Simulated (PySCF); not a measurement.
## From computed data to an observable: oscillator strength and radiative lifetime

C3H8ClFSi, SMILES C[Si@H](F)CCCl.

Coordinates come from a ωB97X-D3(BJ)/def2-SVP optimisation. The structure was generated by enumeration; whether it is a known compound was not checked. Other conformers were not sampled.

TDDFT-PBE/def2-SVPD in PySCF puts the first singlet state with f over 0.02 at 7.09 eV (vertical), with the transition dipole (-0.328, 0.082, -0.165) in atomic units.

Q: Find the oscillator strength, the wavelength and the radiative lifetime that this transition would have in vacuum if emission retraced absorption.

A: 
|μ|² = 0.1415 au, so |μ| = 0.96 D. ΔE = 7.09/27.211 = 0.2606 hartree. f = (2/3) ΔE |μ|² = 0.025 (the program prints 0.025).
λ = 1239.84/7.09 = 175 nm; ν = 57185 cm⁻¹.
Einstein's coefficient A = 0.6670 ν² f s⁻¹ (ν in cm⁻¹) = 5.4e7 s⁻¹, so τ = 1/A = 19 ns. This state is S6; the lower singlets have f = 0.001, 0.004, 0.005, 0.003, 0.004. The figure is the radiative limit of this one transition; relaxation, internal conversion, crossing to triplets and a medium change what is measured.
